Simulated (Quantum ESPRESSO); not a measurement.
A user runs Quantum ESPRESSO on TiC (Fm-3m, 2 atoms in the cell) and asks whether the run is sound. The aim is a self-consistent single point with DFT, LDA (PZ), plane waves, PSlibrary PAW (LDA) pseudopotentials.

Cell that was meant: a = 3.1103 Å, b = 3.1103 Å, c = 3.1103 Å, α = 60.00°, β = 60.00°, γ = 60.00°.

Part of the input:

```fortran
    ibrav = 0,
    nat = 2,
    ntyp = 2,
    ecutwfc = 30,
    ecutrho = 330,
    occupations = 'smearing',
    smearing = 'methfessel-paxton',
    degauss = 0.0073499,
```

Output (repeated stretches shortened):

```
     file Ti.pz-spn-kjpaw_psl.1.0.0.UPF: wavefunction(s)  3S 3P 3D renormalized
   [... lines left out ...]
        k(    1) = (   0.0000000   0.0000000   0.0000000), wk =   0.0027435
        k(    2) = (   0.0785674   0.0785674  -0.0785674), wk =   0.0219479
        k(    3) = (   0.1571348   0.1571348  -0.1571348), wk =   0.0219479
   [... 32 lines left out ...]

     Dense  grid:    14361 G-vectors     FFT dimensions: (  36,  36,  36)

     Smooth grid:     3143 G-vectors     FFT dimensions: (  24,  24,  24)

     Initial potential from superposition of free atoms

     starting charge      15.9987, renormalised to      16.0000
     Self-consistent Calculation

     iteration #  1     ecut=    30.00 Ry     beta= 0.70

     total energy              =    -197.30762875 Ry
     estimated scf accuracy    <       0.93162683 Ry

     iteration #  2     ecut=    30.00 Ry     beta= 0.70

     total energy              =    -197.13772406 Ry
     estimated scf accuracy    <       4.47282060 Ry

     iteration #  3     ecut=    30.00 Ry     beta= 0.70

     total energy              =    -197.85120369 Ry
     estimated scf accuracy    <       0.02972258 Ry

   [... 9 blocks of this kind left out ...]

     iteration # 13     ecut=    30.00 Ry     beta= 0.70

     total energy              =    -197.85145970 Ry
     estimated scf accuracy    <          6.5E-09 Ry

     iteration # 14     ecut=    30.00 Ry     beta= 0.70
     Minimization algorithm failed to find Fermi energy: reverting to bisection
     Possible cause: smearing is larger than the electronic band-gap.
     End of self-consistent calculation

     the Fermi energy is    13.7511 ev

!    total energy              =    -197.85145970 Ry
     estimated scf accuracy    <          1.2E-10 Ry
     smearing contrib. (-TS)   =      -0.00000296 Ry
     internal energy E=F+TS    =    -197.85145675 Ry

     convergence has been achieved in  14 iterations

     Forces acting on atoms (cartesian axes, Ry/au):

     atom    1 type  1   force =     0.00000000   -0.00000000   -0.00000000
     atom    2 type  2   force =    -0.00000000    0.00000000    0.00000000

     Total force =     0.000000     Total SCF correction =     0.000000

          total   stress  (Ry/bohr**3)                   (kbar)     P=     -627.27
  -0.00426411   0.00000000   0.00000000         -627.27        0.00        0.00
   0.00000000  -0.00426411   0.00000000            0.00     -627.27        0.00
   0.00000000   0.00000000  -0.00426411            0.00        0.00     -627.27

   JOB DONE.
```

Is anything amiss in this input, and did it matter?

The run is not sound. The fault is an energy in the wrong unit. A bare number is read in the key's own unit, and eV, Ry (13.6 eV) and Ha (27.2 eV) lie far apart, so the setting ends up far from the one that was meant. To fix it, convert the value to the unit that the key expects. The run converged in 14 iterations without an error; against the sound input the free energy goes up by 576 meV/atom and the pressure goes from -21.45 to -62.73 GPa.

An input that runs soundly differs in these lines (not the only fix; some lines may just follow from the change or write a value another way):
```diff
-    ecutwfc = 30,
-    ecutrho = 330,
+    ecutwfc = 60,
+    ecutrho = 660,
```

With that input, the run converged in 15 iterations: free energy E − TS -2693.0591 eV; Fermi level (on the code's own zero) 13.61 eV; pressure -21.45 GPa (DFT, LDA (PZ), plane waves, PSlibrary PAW (LDA) pseudopotentials).

On the sound input: the starting cell comes from a database of computed structures (which also holds hypothetical and non-ambient phases and stackings), without a prior relaxation at this level. Its lattice was rescaled by a random factor within 2.5 % of one. Spin polarisation is off. With a pressure of about -21 GPa the cell is away from its equilibrium volume at this level.
